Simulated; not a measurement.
# The perfect armchair germanene nanoribbon (N = 6, H edges), part 2 of 3

Wanted: the relaxed geometry and the bands of the armchair germanene nanoribbon (N = 6, H edges).

DFT PBE, plane waves, PAW; relaxation of a wire's period (the session's first sound run).

So far. Step 2 (Relaxing the period): The cell's length comes to 7.008 Å with spin left out.

## 3. Bands of the perfect wire

This step: DFT PBE, plane waves, PAW; bands of a perfect wire.

At the relaxed period the bands are computed along the axis; those that cross an energy going forward count the channels that a perfect wire would open there.

The input, input.yaml:

```yaml
crystal:
  lattice:
    - [19.834, 0.0, 0.0]
    - [0.0, 7.67, 0.0]
    - [0.0, 0.0, 7.0078965914]
  atoms:
    - { symbol: Ge, position: [0.249031589, 0.544902504, 0.005262544] }
    - { symbol: Ge, position: [0.448832936, 0.543761784, 0.999987281] }
    - { symbol: Ge, position: [0.652259039, 0.545683827, 0.999618333] }
    - { symbol: Ge, position: [0.249031589, 0.455097496, 0.328070789] }
    - { symbol: Ge, position: [0.448832936, 0.456238216, 0.333346052] }
    - { symbol: Ge, position: [0.652259039, 0.454316173, 0.333715] }
    - { symbol: H, position: [0.817427636, 0.495000683, 0.398225968] }
    - { symbol: H, position: [0.182597396, 0.504999317, 0.435107365] }
    - { symbol: Ge, position: [0.347765993, 0.545683827, 0.499618333] }
    - { symbol: Ge, position: [0.551192096, 0.543761784, 0.499987281] }
    - { symbol: Ge, position: [0.750993443, 0.544902504, 0.505262544] }
    - { symbol: Ge, position: [0.347765993, 0.454316173, 0.833715] }
    - { symbol: Ge, position: [0.551192096, 0.456238216, 0.833346052] }
    - { symbol: Ge, position: [0.750993443, 0.455097496, 0.828070789] }
    - { symbol: H, position: [0.182597396, 0.495000683, 0.898225968] }
    - { symbol: H, position: [0.817427636, 0.504999317, 0.935107365] }
kpoints:
  mp_grid: { grid: [1, 1, 12] }
  band_path: { path: ["Γ", Z], npoints: 90 }
scf:
  occupations: { method: fermi_dirac, width: 0.05 }
hamiltonian:
  xc: pbe
output:
  dos: { e_range: [-5, 4] }
  write_potential: true
  write_density: true
  volumetric_format: npy
```

Command:

```
dft run input.yaml --threads 4 --pin off --max-ram 16384MiB --backend cpu --events-out ev --progress --plain --runs-dir out
```

Numbers of over 12 decimals in the logs are rounded to 6 here.

Log:

```text
[...]
Crystal: 16 atoms, lattice volume = 1066.089 Å³
Basis set: ecut = 420 eV, 20869 PW (Γ)
Bands: 104, of which v1, the nominal top of the filled ones, is band 86 counted from 1 (85 counted from 0)
Symmetry: 4 space group operations
[...]
k-points: 7 of 12
[...]
SCF iter   1: F=—  HF=-51595.680776 eV  |F-HF|=—  |Δ(HF+E_count)|=         —  Δρ=1.42e-3  dr2=6.52e-2  ethr=1.77e-3  ⟨swp⟩=6.1  Hψ=2680  notcnv=0  defer=17
[...]
SCF iter   9: F=-51595.691170 eV  HF=-51595.691170 eV  |F-HF|=6.10e-8  |Δ(HF+E_count)|=   4.38e-7  Δρ=9.18e-7  dr2=1.24e-8  ethr=5.81e-11  ⟨swp⟩=12.6  Hψ=2583  notcnv=0
SCF 1 converged in 9 iterations: F = -51595.691170 eV  dr2 = 1.24e-8
[...]
NSCF: frozen V_eff on 91 k-points
WARN: The output density's exchange-correlation potential varies sharply where the density is thin. Do not read a vacuum level from v_tot or v_xc, or from such a field of the output density. On a cell that repeats whose density bears no net charge and no dipole along the vacuum's axis use v_es (v_loc + v_h of the components); under efield.dipole_correction with no amplitude use v_es + v_field, which holds any externa [...]
SCF converged after 9 iterations
Free energy (F): -51595.691170 eV
[...]
Internal energy: -51595.690062 eV  (E = F + TS)
E sigma→0 (E₀):  -51595.690616 eV
Entropy (-TS):   -0.001108 eV (-0.069 meV/atom)
Fermi energy:    -1.138836 eV
[...]
--- Band table (eV; the first three rows and the last of 7) ---
  k-point 0: bands = [... 82 lower, -1.9843, -1.9555, -1.6775, -1.3674, -0.9105, -0.5065, -0.4973, 0.2468, ... 14 higher]
  k-point 1: bands = [... 82 lower, -2.0684, -2.0629, -1.6976, -1.5178, -0.7593, -0.4927, -0.4155, 0.3501, ... 14 higher]
  k-point 2: bands = [... 82 lower, -2.3299, -2.2523, -1.7775, -1.7584, -0.4974, -0.4727, -0.1922, 0.3201, ... 14 higher]
  k-point 6: bands = [... 82 lower, -2.7222, -2.7222, -2.2911, -2.2911, -0.1866, -0.1866, 0.4135, 0.4135, ... 14 higher]
```

Wall time 1.7 min (4 threads of Arm Neoverse V1, shared host); peak memory 5.3 GiB; 6.7 min of CPU time.

In the SCF lines HF is the Harris–Foulkes energy and dr2 the Hartree energy of the density residual, in eV; the loop may stop once dr2 is under the threshold and the program's other checks hold. Hψ counts applications of the Hamiltonian.

This step gave:

```yaml
energy_at_zero_smearing: -51595.6906 eV
band_gap: 0.4569 eV
```

Electronic bands along the path, in eV, zero at the Fermi level; v1 is the highest filled band, c1 the lowest empty one:

```
  point     v4     v3     v2     v1    c1    c2    c3    c4
      Γ  -0.85  -0.82  -0.54  -0.23  0.23  0.63  0.64  1.39
halfway  -1.33  -1.24  -0.90  -0.72  0.71  0.91  1.23  1.33
      Z  -1.58  -1.58  -1.15  -1.15  0.95  0.95  1.55  1.55
```

The gap is 0.457 eV, with spin left out.

On this path the gap is direct, 0.46 eV, with the valence top at Γ and the conduction bottom at Γ.

## 4. Strain along the wire, period over the relaxed period 0.96

This step: DFT PBE, plane waves, PAW; relaxation at a fixed period.

The period is set to 0.96 times the relaxed one and the atoms relax within it: strain changes bond lengths and angles, which shifts the bands against each other. Against the first PBE run of this kind, the mesh along the wire has 9 points against 12.

The cell differs from the one that the last finished run ended in (c 7.008 → 6.728 Å).

input.yaml: that of step 3 with these lines changed.

```diff
@@ -4,3 +4,3 @@
     - [0.0, 7.67, 0.0]
-    - [0.0, 0.0, 7.0078965914]
+    - [0.0, 0.0, 6.7275807277]
   atoms:
@@ -23,3 +23,3 @@
 kpoints:
-  mp_grid: { grid: [1, 1, 12] }
+  mp_grid: { grid: [1, 1, 9] }
   band_path: { path: ["Γ", Z], npoints: 90 }
@@ -29,6 +29,6 @@
   xc: pbe
+relax:
+  max_steps: 40
+  f_tol: 0.02
 output:
-  dos: { e_range: [-5, 4] }
-  write_potential: true
-  write_density: true
-  volumetric_format: npy
+  stress: true
```

Log:

```text
Warning: output.stress: scf.convergence.dr2_threshold = 1e-7 eV (the SCF's general default) is looser than the 1.6e-9 eV advised for a printed stress (1e-10 eV for each atom of the cell: 16). What an SCF threshold leaves in a stress goes as its square root, and in the free energy as the threshold itself, and one threshold admits the most on a small cell: [figures from the program's tests cut] Every solve of this run  [...]
[...]
Crystal: 16 atoms, lattice volume = 1023.445 Å³
Basis set: ecut = 420 eV, 19929 PW (Γ), exchange–correlation on 270×108×90 points (8 copies of the dense FFT grid, shifted against one another)
Bands: 104, of which v1, the nominal top of the filled ones, is band 86 counted from 1 (85 counted from 0)
Symmetry: 4 space group operations
[...]
k-points: 5 of 9
[...]
SCF iter   1: F=—  HF=-51595.395935 eV  |F-HF|=—  |Δ(HF+E_count)|=         —  Δρ=1.39e-3  dr2=5.70e-2  ethr=1.77e-3  ⟨swp⟩=6.4  Hψ=1947  notcnv=0  defer=12
[...]
SCF iter   7: F=-51595.408059 eV  HF=-51595.408058 eV  |F-HF|=1.17e-6  |Δ(HF+E_count)|=   4.64e-6  Δρ=1.17e-5  dr2=1.63e-6  ethr=5.81e-9  ⟨swp⟩=4.0  Hψ=1509  notcnv=0
SCF 1 converged in 7 iterations: F = -51595.408059 eV  dr2 = 1.63e-6
[...]
relax step   1: F+E_penalty+E_count = -51595.40805889 eV  Δ(F+E_penalty+E_count) = +0.000e0 eV  max|allowed force component| = 5.794e-1 eV/Å  Δτ_max = 0.0000 Å  (7 SCF iters, dr2 threshold 1.00e-5 eV, accepted)
[...]
SCF iter   7: F=-51595.528482 eV  HF=-51595.528490 eV  |F-HF|=7.72e-6  |Δ(HF+E_count)|=   1.72e-5  Δρ=1.67e-5  dr2=1.05e-5  ethr=1.22e-8  ⟨swp⟩=3.0  Hψ=1570  notcnv=0
SCF 2 converged in 7 iterations: F = -51595.528482 eV  dr2 = 1.05e-5
relax step   2: F+E_penalty+E_count = -51595.52848236 eV  Δ(F+E_penalty+E_count) = -1.204e-1 eV  max|allowed force component| = 1.144e-1 eV/Å  Δτ_max = 0.1278 Å  (7 SCF iters, dr2 threshold 2.10e-5 eV, accepted)
SCF iter   1: F=—  HF=-51595.545419 eV  |F-HF|=—  |Δ(HF+E_count)|=         —  Δρ=1.52e-3  dr2=1.76e-2  ethr=1.35e-4  ⟨swp⟩=3.2  Hψ=861  notcnv=0  defer=43
[...]
SCF iter   7: F=-51595.541866 eV  HF=-51595.541866 eV  |F-HF|=5.41e-9  |Δ(HF+E_count)|=   4.54e-7  Δρ=3.63e-6  dr2=1.66e-7  ethr=4.76e-10  ⟨swp⟩=4.0  Hψ=1531  notcnv=0
SCF 3 converged in 7 iterations: F = -51595.541866 eV  dr2 = 1.66e-7
[...]
relax step   3: F+E_penalty+E_count = -51595.54186586 eV  Δ(F+E_penalty+E_count) = -1.338e-2 eV  max|allowed force component| = 3.724e-2 eV/Å  Δτ_max = 0.0555 Å  (7 SCF iters, dr2 threshold 8.18e-7 eV, accepted)
SCF iter   1: F=—  HF=-51595.543226 eV  |F-HF|=—  |Δ(HF+E_count)|=         —  Δρ=3.43e-4  dr2=9.57e-4  ethr=4.77e-6  ⟨swp⟩=2.0  Hψ=817  notcnv=0  defer=43
[...]
SCF iter   7: F=-51595.542798 eV  HF=-51595.542798 eV  |F-HF|=2.49e-9  |Δ(HF+E_count)|=   3.78e-8  Δρ=9.30e-7  dr2=7.10e-9  ethr=5.81e-11  ⟨swp⟩=4.0  Hψ=1531  notcnv=0
SCF 4 converged in 7 iterations: F = -51595.542798 eV  dr2 = 7.10e-9
relax step   4: F+E_penalty+E_count = -51595.54279786 eV  Δ(F+E_penalty+E_count) = -9.320e-4 eV  max|allowed force component| = 8.568e-3 eV/Å  Δτ_max = 0.0090 Å  (7 SCF iters, accepted)
[...]
the band table was solved once a step of the walk had ended and its energy, with any forces and stress, was formed, with the checks that follow a solve (2620 applications of the Hamiltonian). They found nothing against the state; the energy, forces and stress were not computed again (output.eigenvalues in the input reference)
[...]
SCF converged after 7 iterations
Free energy (F): -51595.542798 eV
[...]
Internal energy: -51595.540575 eV  (E = F + TS)
E sigma→0 (E₀):  -51595.541686 eV
Entropy (-TS):   -0.002223 eV (-0.139 meV/atom)
Fermi energy:    -0.969259 eV
[...]
--- Forces (eV/Å), atoms counted from 1 ---
  atom   1  Ge     0.00132985     0.00737522     0.00193072
  atom   2  Ge     0.00153151    -0.00313890     0.00265162
  atom   3  Ge     0.00452521    -0.00787543     0.00856796
  atom   4  Ge     0.00132985    -0.00737522    -0.00193072
  atom   5  Ge     0.00153151     0.00313890    -0.00265162
  atom   6  Ge     0.00452521     0.00787543    -0.00856796
  atom   7  H     -0.00031796    -0.00098939    -0.00192710
  atom   8  H      0.00031796     0.00098939     0.00192710
  atom   9  Ge    -0.00452521    -0.00787543     0.00856796
  atom  10  Ge    -0.00153151    -0.00313890     0.00265162
  atom  11  Ge    -0.00132985     0.00737522     0.00193072
  atom  12  Ge    -0.00452521     0.00787543    -0.00856796
  atom  13  Ge    -0.00153151     0.00313890    -0.00265162
  atom  14  Ge    -0.00132985    -0.00737522    -0.00193072
  atom  15  H      0.00031796    -0.00098939    -0.00192710
  atom  16  H     -0.00031796     0.00098939     0.00192710
  max |Σ_I F_I| component: 8.67e-19 eV/Å
--- Stress (GPa, compression-positive) ---
        0.001652       0.000000       0.000000
        0.000000       0.278132       0.008103
        0.000000       0.008103       1.123913
  P = ⅓ Tr σ = 0.4679 GPa (4.679 kbar)
--- Band table (eV; the first three rows and the last of 5) ---
  k-point 0: bands = [... 82 lower, -1.7987, -1.6080, -1.5670, -1.1642, -0.7742, -0.3135, -0.2965, 0.5851, ... 14 higher]
  k-point 1: bands = [... 82 lower, -1.9391, -1.7352, -1.6352, -1.4236, -0.5218, -0.3205, -0.1457, 0.5267, ... 14 higher]
  k-point 2: bands = [... 82 lower, -2.1812, -2.1303, -1.8009, -1.7237, -0.3176, -0.1649, 0.1847, 0.3684, ... 14 higher]
  k-point 4: bands = [... 82 lower, -2.6361, -2.4758, -2.2836, -2.0867, -0.1646, -0.0286, 0.4588, 0.6576, ... 14 higher]
--- Relaxed structure (4 steps of the walk, 4 accepted, 0 SCFs on fresh bases) ---
  F+E_penalty+E_count = -51595.54279786 eV   max|allowed force component| = 8.568e-3 eV/Å
  atoms:
    - { symbol: Ge, position: [0.244207, 0.544910, -0.000185257] }
    - { symbol: Ge, position: [0.448101, 0.544864, 0.996946] }
    - { symbol: Ge, position: [0.654475, 0.547076, 0.996213] }
    - { symbol: Ge, position: [0.244207, 0.455090, 0.333519] }
    - { symbol: Ge, position: [0.448101, 0.455136, 0.336387] }
    - { symbol: Ge, position: [0.654475, 0.452924, 0.337121] }
    - { symbol: H, position: [0.819811, 0.493343, 0.377873] }
    - { symbol: H, position: [0.180214, 0.506657, 0.455460] }
    - { symbol: Ge, position: [0.345550, 0.547076, 0.496213] }
    - { symbol: Ge, position: [0.551924, 0.544864, 0.496946] }
    - { symbol: Ge, position: [0.755818, 0.544910, 0.499815] }
    - { symbol: Ge, position: [0.345550, 0.452924, 0.837121] }
    - { symbol: Ge, position: [0.551924, 0.455136, 0.836387] }
    - { symbol: Ge, position: [0.755818, 0.455090, 0.833519] }
    - { symbol: H, position: [0.180214, 0.493343, 0.877873] }
    - { symbol: H, position: [0.819811, 0.506657, 0.955460] }
```

It took 1.9 min on 4 threads; peak memory 5.1 GiB; 7.3 min of CPU time.

Step by step:

```
step  energy less that of the first step (eV)  largest force component (eV/Å)
   1                                   0.0000                          0.5794
   2                                  -0.1204                          0.1144
   3                                  -0.1338                          0.0372
   4                                  -0.1347                          0.0086
```

Forces are held to the 4 operations that the run works with; a distortion that breaks them can't arise in this run.

The atoms that moved most (Å):

```
atom      dx      dy      dz  length
  H8  -0.047   0.013   0.137   0.145
  H7   0.047  -0.013  -0.137   0.145
 H15  -0.047  -0.013  -0.137   0.145
 H16   0.047   0.013   0.137   0.145
Ge11   0.096   0.000  -0.037   0.102
Ge14   0.096   0.000   0.037   0.102
 Ge4  -0.096   0.000   0.037   0.102
 Ge1  -0.096   0.000  -0.037   0.102
```

The relaxed structure:

```xyz
16
Lattice="19.8340 0.0000 0.0000 0.0000 7.6700 0.0000 0.0000 0.0000 6.7276" Properties=species:S:1:pos:R:3
Ge    4.8436    4.1795   -0.0012
Ge    8.8876    4.1791    6.7070
Ge   12.9808    4.1961    6.7021
Ge    4.8436    3.4905    2.2438
Ge    8.8876    3.4909    2.2631
Ge   12.9808    3.4739    2.2680
H    16.2601    3.7839    2.5422
H     3.5744    3.8861    3.0641
Ge    6.8536    4.1961    3.3383
Ge   10.9469    4.1791    3.3432
Ge   14.9909    4.1795    3.3625
Ge    6.8536    3.4739    5.6318
Ge   10.9469    3.4909    5.6269
Ge   14.9909    3.4905    5.6076
H     3.5744    3.7839    5.9060
H    16.2601    3.8861    6.4279
```

This step gave:

```
energy at zero smearing : -51595.5417 eV
band gap                : 0.3900 eV
```

Electronic bands along the path, in eV, zero at the Fermi level; v1 is the highest filled band, c1 the lowest empty one:

```
  point     v4     v3     v2     v1    c1    c2    c3    c4
      Γ  -0.83  -0.64  -0.60  -0.20  0.20  0.66  0.67  1.55
halfway  -1.26  -1.23  -0.92  -0.79  0.66  0.89  1.25  1.29
      Z  -1.64  -1.64  -1.22  -1.22  0.87  0.87  1.54  1.54
```

The gap is 0.390 eV, against 0.457 eV under PBE at the relaxed period.

## 5. At a strained period, period over the relaxed period 0.98

The period is set to 0.98 times the relaxed one and the atoms relax within it: strain changes bond lengths and angles, which shifts the bands against each other. Against the first PBE run of this kind, the mesh along the wire has 9 points against 12.

The cell differs from the one that the last finished run ended in (c 6.728 → 6.868 Å).

input.yaml: that of step 4 with these lines changed.

```diff
@@ -4,3 +4,3 @@
     - [0.0, 7.67, 0.0]
-    - [0.0, 0.0, 6.7275807277]
+    - [0.0, 0.0, 6.8677386595]
   atoms:
```

Log:

```text
[...]
Crystal: 16 atoms, lattice volume = 1044.767 Å³
Basis set: ecut = 420 eV, 20409 PW (Γ), exchange–correlation on 270×108×96 points (8 copies of the dense FFT grid, shifted against one another)
Bands: 104, of which v1, the nominal top of the filled ones, is band 86 counted from 1 (85 counted from 0)
Symmetry: 4 space group operations
[...]
- { symbol: Ge, position: [0.346820, 0.546444, 0.498203] }
    - { symbol: Ge, position: [0.551512, 0.544207, 0.498561] }
    - { symbol: Ge, position: [0.753133, 0.544401, 0.502529] }
    - { symbol: Ge, position: [0.346820, 0.453556, 0.835131] }
    - { symbol: Ge, position: [0.551512, 0.455793, 0.834772] }
    - { symbol: Ge, position: [0.753133, 0.455599, 0.830805] }
    - { symbol: H, position: [0.181670, 0.494022, 0.888067] }
    - { symbol: H, position: [0.818355, 0.505978, 0.945267] }
[key lines of the parts left out:]
SCF converged after 7 iterations
Free energy (F): -51595.653972 eV
Fermi energy:    -1.054798 eV
P = ⅓ Tr σ = 0.2891 GPa (2.891 kbar)
```

The job ended after 1.8 min (4 threads; peak memory 5.3 GiB).

The steps of the relaxation:

```
step  energy less that of the first step (eV)  largest force component (eV/Å)
   1                                   0.0000                          0.2550
   2                                  -0.0261                          0.0564
   3                                  -0.0291                          0.0182
```

The run keeps the 4 symmetry operations that it works with, so distortions that break them were not tested.

The atoms that moved most (Å):

```
atom      dx      dy      dz  length
 H15  -0.018  -0.008  -0.070   0.073
 H16   0.018   0.008   0.070   0.073
  H8  -0.018   0.008   0.070   0.073
  H7   0.018  -0.008  -0.070   0.073
 Ge4  -0.042   0.004   0.019   0.047
 Ge1  -0.042  -0.004  -0.019   0.047
Ge14   0.042   0.004   0.019   0.047
Ge11   0.042  -0.004  -0.019   0.047
```

Final coordinates:

```xyz
16
Lattice="19.8340 0.0000 0.0000 0.0000 7.6700 0.0000 0.0000 0.0000 6.8677" Properties=species:S:1:pos:R:3
Ge    4.8969    4.1756    0.0174
Ge    8.8958    4.1741    6.8579
Ge   12.9557    4.1912    6.8554
Ge    4.8969    3.4944    2.2719
Ge    8.8958    3.4959    2.2991
Ge   12.9557    3.4788    2.3016
H    16.2313    3.7892    2.6651
H     3.6032    3.8808    3.0580
Ge    6.8788    4.1912    3.4215
Ge   10.9387    4.1741    3.4240
Ge   14.9376    4.1756    3.4512
Ge    6.8788    3.4788    5.7355
Ge   10.9387    3.4959    5.7330
Ge   14.9376    3.4944    5.7057
H     3.6032    3.7892    6.0990
H    16.2313    3.8808    6.4918
```

The gap is 0.426 eV, against 0.457 eV under PBE at the relaxed period.

## 6. Strain along the wire, period over the relaxed period 1.02

The period is set to 1.02 times the relaxed one and the atoms relax within it: strain changes bond lengths and angles, which shifts the bands against each other. Against the first PBE run of this kind, the mesh along the wire has 9 points against 12.

The cell differs from the one that the last finished run ended in (c 6.868 → 7.148 Å).

input.yaml: that of step 5 with these lines changed.

```diff
@@ -4,3 +4,3 @@
     - [0.0, 7.67, 0.0]
-    - [0.0, 0.0, 6.8677386595]
+    - [0.0, 0.0, 7.1480545232]
   atoms:
```

Log:

```text
[...]
Crystal: 16 atoms, lattice volume = 1087.411 Å³
Basis set: ecut = 420 eV, 21237 PW (Γ), exchange–correlation on 270×108×96 points (8 copies of the dense FFT grid, shifted against one another)
Bands: 104, of which v1, the nominal top of the filled ones, is band 86 counted from 1 (85 counted from 0)
Symmetry: 4 space group operations
[...]
- { symbol: Ge, position: [0.348706, 0.544847, 0.500952] }
    - { symbol: Ge, position: [0.550850, 0.543506, 0.501152] }
    - { symbol: Ge, position: [0.748772, 0.545131, 0.507871] }
    - { symbol: Ge, position: [0.348706, 0.455153, 0.832381] }
    - { symbol: Ge, position: [0.550850, 0.456494, 0.832181] }
    - { symbol: Ge, position: [0.748772, 0.454869, 0.825463] }
    - { symbol: H, position: [0.183695, 0.495017, 0.908699] }
    - { symbol: H, position: [0.816330, 0.504983, 0.924634] }
[key lines of the parts left out:]
SCF converged after 6 iterations
Free energy (F): -51595.656361 eV
Fermi energy:    -1.218511 eV
P = ⅓ Tr σ = -0.0878 GPa (-0.878 kbar)
```

Wall time 1.9 min (4 threads); peak memory 5.5 GiB.

Step by step:

```
step  energy less that of the first step (eV)  largest force component (eV/Å)
   1                                   0.0000                          0.1860
   2                                  -0.0232                          0.0612
   3                                  -0.0264                          0.0250
   4                                  -0.0268                          0.0094
```

Forces are held to the 4 operations that the run works with; a distortion that breaks them can't arise in this run.

The atoms that moved most (Å):

```
atom      dx      dy      dz  length
  H7  -0.022   0.000   0.075   0.078
 H16  -0.022   0.000  -0.075   0.078
 H15   0.022   0.000   0.075   0.078
  H8   0.022   0.000  -0.075   0.078
 Ge1   0.044   0.002   0.019   0.048
 Ge4   0.044  -0.002  -0.019   0.048
Ge11  -0.044   0.002   0.019   0.048
Ge14  -0.044  -0.002  -0.019   0.048
```

Final coordinates:

```xyz
16
Lattice="19.8340 0.0000 0.0000 0.0000 7.6700 0.0000 0.0000 0.0000 7.1481" Properties=species:S:1:pos:R:3
Ge    4.9833    4.1812    0.0563
Ge    8.9089    4.1687    7.1563
Ge   12.9183    4.1790    7.1549
Ge    4.9833    3.4888    2.3264
Ge    8.9089    3.5013    2.3744
Ge   12.9183    3.4910    2.3759
H    16.1911    3.7968    2.9214
H     3.6434    3.8732    3.0353
Ge    6.9162    4.1790    3.5808
Ge   10.9256    4.1687    3.5823
Ge   14.8511    4.1812    3.6303
Ge    6.9162    3.4910    5.9499
Ge   10.9256    3.5013    5.9485
Ge   14.8511    3.4888    5.9005
H     3.6434    3.7968    6.4954
H    16.1911    3.8732    6.6093
```

The electronic bands at the labelled points (eV, zero at the Fermi level; v1 is the highest filled band, c1 the lowest empty one):

```
  point     v4     v3     v2     v1    c1    c2    c3    c4
      Γ  -0.92  -0.86  -0.49  -0.24  0.24  0.62  0.63  1.19
halfway  -1.30  -1.22  -0.89  -0.69  0.72  0.91  1.21  1.34
      Z  -1.55  -1.55  -1.12  -1.12  0.98  0.98  1.53  1.53
```

The gap is 0.485 eV, against 0.457 eV under PBE at the relaxed period.

(Continued in part 3 of 3.)

[Logs are printed without paths, hosts, clocks, repeated set-up lines and the standing remarks that a program may print on its own settings, such as how far it seeks lower states.]

[Hosts, paths, dates, database ids (printed as entryN), source tags and the programs' standing remarks are cut or masked in the printed files.]
